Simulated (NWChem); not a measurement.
Molecule: C$_{2}$H$_{6}$STi; SMILES [CH3][Ti]([CH3])=[S]

```xyz
10

Ti     0.4030    -0.2835     0.0000
S      0.0739     1.7381     0.0000
C     -0.5221    -1.0746     1.6636
H     -1.6090    -0.9107     1.5680
H     -0.3323    -2.1654     1.6915
H     -0.1904    -0.6122     2.6075
C     -0.5221    -1.0746    -1.6636
H     -0.3323    -2.1654    -1.6915
H     -1.6090    -0.9107    -1.5680
H     -0.1904    -0.6122    -2.6075
```
Atoms are numbered in this order, from 1.

Program: NWChem. Pople sets run with spherical d functions. The geometry was optimised at PBE0/def2-SVP. Not confirmed as a minimum by frequencies. GIAO values for the isolated, static molecule; σ is the absolute isotropic shielding, δ = σ(reference) − σ with the isolated reference molecule computed at the same levels (13C: tetramethylsilane, 1H: tetramethylsilane).

| level | σ Ti1 (ppm) | σ S2 (ppm) | δ C3 (ppm) | δ H4 (rotor mean) (ppm) |
|---|---|---|---|---|
| BHandHLYP/pcSseg-1 | -1906.7 | -1492.0 | 62.5 | 2.28 |
| LDA (Slater exchange, VWN5)/pcSseg-1 | -1875.5 | -1020.1 | 70.3 | 2.65 |
| KT2/pcSseg-1 | -1762.6 | -821.3 | 60.7 | 2.43 |
| B3LYP/6-31G* | [?] | [?] | [?] | [?] |

Q: Fill in the missing entries.

A: 
- B3LYP/6-31G*, σ Ti1 (ppm): -1631.2
- B3LYP/6-31G*, σ S2 (ppm): -968.6
- B3LYP/6-31G*, δ C3 (ppm): 56.9
- B3LYP/6-31G*, δ H4 (rotor mean) (ppm): 1.94
